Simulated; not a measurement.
A self-consistent single point of TiAl (P4mm, 2 atoms in the cell) with the unnamed code.

Level of theory: PBE, PAW files (plane waves; the unnamed code).

```
TiAl
1.0
    2.84415     0.00000     0.00000
    0.00000     2.84415     0.00000
    0.00000     0.00000     4.09035
Ti Al
1 1
Direct
  0.00000   0.00000   0.01222
  0.50000   0.50000   0.50000
```

Reference input (self-consistent single point, DFT, PBE, plane waves, PAW files): basis.ecutwfc = 30.9 Ry; kpoints.mp_grid.grid = 12 12 8; hamiltonian.xc = pbe; hamiltonian.pseudopotentials = {kind: paw} (the program's default PAW files); scf.occupations.method = gaussian; scf.occupations.width = 0.0073 Ry. This run's input differs from it in these lines:

Input for the unnamed code:
```diff
@@ -12,3 +12,3 @@
   mp_grid:
-    grid: [12, 12, 8]
+    grid: [10, 10, 7]
 hamiltonian:
@@ -21,3 +21,3 @@
     method: gaussian
-    width: 0.0073 Ry
+    width: 0.022 Ry
 output:
```

Output, abridged:

```
SCF iter   1: F=—  HF=-3038.225814 eV  |F-HF|=—  |Δ(HF+E_count)|=         —  Δρ=4.22e-2  dr2=5.85e-1  ethr=3.10e-3  ⟨swp⟩=4.9  Hψ=4926  notcnv=0
all-band conjugate gradients solve this SCF's bands
preconditioner: auto → none
SCF iter   2: F=—  HF=-3038.093451 eV  |F-HF|=—  |Δ(HF+E_count)|=   1.32e-1  Δρ=2.28e-2  dr2=2.05e-1  ethr=3.10e-3  ⟨swp⟩=2.0  Hψ=1990  notcnv=0
   [... lines left out ...]
SCF iter   7: F=—  HF=-3038.012874 eV  |F-HF|=—  |Δ(HF+E_count)|=   2.40e-5  Δρ=1.50e-5  dr2=7.69e-8  ethr=6.67e-10  ⟨swp⟩=3.0  Hψ=3642  notcnv=0
SCF iter   8: F=-3038.012874 eV  HF=-3038.012874 eV  |F-HF|=1.30e-10  |Δ(HF+E_count)|=   1.53e-8  Δρ=1.70e-6  dr2=7.60e-10  ethr=5.12e-10  ⟨swp⟩=2.1  Hψ=3335  notcnv=0
the search or the solves at the SCF's close seem to have found levels that the self-consistency loop had missed (the run counts 1) …
SCF 1 converged in 8 iterations: F = -3038.012874 eV  dr2 = 7.60e-10
Free energy (F): -3038.012874 eV
Internal energy: -3037.931179 eV  (E = F + TS)
E sigma→0 (E₀):  -3037.972027 eV
Entropy (-TS):   -0.081695 eV (-40.847 meV/atom)
Fermi energy:    10.705743 eV
--- Forces (eV/Å), atoms counted from 1 ---
  atom   1  Ti     0.00000000     0.00000000    -0.27355214
  atom   2  Al    -0.00000000     0.00000000     0.27354069
--- Stress (GPa, compression-positive) ---
       -1.994721       0.000000      -0.000000
        0.000000      -1.994721       0.000000
       -0.000000       0.000000      -1.458253
  P = ⅓ Tr σ = -1.8159 GPa (-18.159 kbar)
  The stress holds the Pulay correction. Without it, at fixed plane waves, as pw.x and ABINIT print it: P = -1.8577 GPa
```

The run converged in 8 iterations. Against the reference run the free energy goes down by 17.6 meV/atom, the pressure goes from -1.98 to -1.82 GPa and the largest force moves little (0.273 to 0.274 eV/Å).

The starting cell has typed, rounded lattice constants, without a prior relaxation at this level. Its lattice was rescaled by up to half a per cent. One atom was moved a little off its site on purpose. Spin polarisation is off. The unnamed code's pressure includes its estimate of the finite-basis (Pulay) stress.
